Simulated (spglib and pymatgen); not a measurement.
**LaB4(IrOs)2: a form to analyse**

A powder of LaB₄(IrOs)₂ is tetragonal.

Simulated powder pattern, Cu Kα, λ = 1.54184 Å (kinematic, ideal powder, no thermal factors, no anomalous dispersion; the 18 strongest lines at most, above 1 %, up to 2θ = 90°):

| 2θ (°) | I/Imax (%) |
|---|---|
| 16.31 | 32 |
| 27.62 | 21 |
| 34.34 | 100 |
| 36.98 | 58 |
| 40.06 | 30 |
| 43.52 | 15 |
| 46.77 | 27 |
| 47.30 | 14 |
| 48.34 | 23 |
| 53.29 | 10 |
| 58.40 | 17 |
| 64.95 | 14 |
| 68.71 | 17 |
| 69.13 | 7.8 |
| 69.95 | 8.7 |
| 78.34 | 17 |
| 79.90 | 8.7 |
| 83.01 | 8.0 |

Problem. What lattice and cell parameters give these lines?

Solution. Centring P, a = b = 7.687 Å, c = 4.015 Å, α = β = γ = 90.00°. Lines: 16.31° (110), 27.62° (111), 34.34° (121)+(211), 36.98° (310)+(130), 40.06° (221), 43.52° (131)+(311), 46.77° (102), 47.30° (400), 48.34° (321)+(231), 53.29° (240)+(420), 58.40° (302)+(421), 64.95° (501)+(431), 68.71° (412)+(142), 69.13° (440), 69.95° (251)+(521), 78.34° (342)+(502), 79.90° (223)+(540), 83.01° (252)+(261). The structure behind the pattern has space group P4₂ (No. 77); the lines alone need not fix it.

Coordinates from mp-1223036 of the Materials Project (computed, not measured). Worked out with spglib and pymatgen to 0.01 Å.
